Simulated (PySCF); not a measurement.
C2H5BF2O, SMILES B(F)(COC)F. Atoms are numbered in the order given.

```xyz
11

C     -0.0776     2.5989     0.0000
O      0.4166     1.2873     0.0000
C     -0.6003     0.3232     0.0000
B     -0.0129    -1.1297     0.0000
F     -0.8390    -2.1667     0.0000
F      1.2797    -1.3816     0.0000
H      0.7832     3.2825     0.0000
H     -0.6976     2.8067     0.8968
H     -0.6976     2.8067    -0.8968
H     -1.2777     0.4281     0.8809
H     -1.2777     0.4281    -0.8809
```

Coordinates come from a r2SCAN-D4/def2-SVP optimisation. One conformer was computed; it need not be the lowest.

All values below come from PBE/def2-TZVP in PySCF.

ESP charges are fitted to the potential on shells at 1.4 to 2.0 van der Waals radii. Atomic charges (e):

```
atom  ESP fit  Mulliken
----  -------  --------
C1      -0.19     -0.21
O2          ?     -0.23
C3      -0.18     -0.17
B4          ?      0.44
F5      -0.30     -0.21
F6      -0.28     -0.19
H7       0.12      0.13
H8       0.09      0.10
H9       0.09      0.10
H10         ?      0.11
H11         ?      0.11
```

Task: What belongs in the gaps? (The exact figures need the calculation; the answer reports its results.)

Result: 
- O2, ESP fit: -0.22
- B4, ESP fit: 0.70
- H10, ESP fit: 0.08
- H11, ESP fit: 0.08

Computed Mayer and Wiberg (Löwdin basis) orders of the bonds:
| bond | Mayer | Wiberg |
|---|---|---|
| C1–O2 | 1.02 | 1.54 |
| O2–C3 | 0.98 | 1.48 |
| C3–B4 | 1.02 | 1.24 |
| B4–F5 | 1.24 | 2.11 |
| B4–F6 | 1.30 | 2.14 |
| C1–H7 | 0.97 | 0.93 |
| C1–H8 | 0.96 | 0.93 |
| C1–H9 | 0.96 | 0.93 |
| C3–H10 | 0.91 | 0.81 |
| C3–H11 | 0.91 | 0.81 |
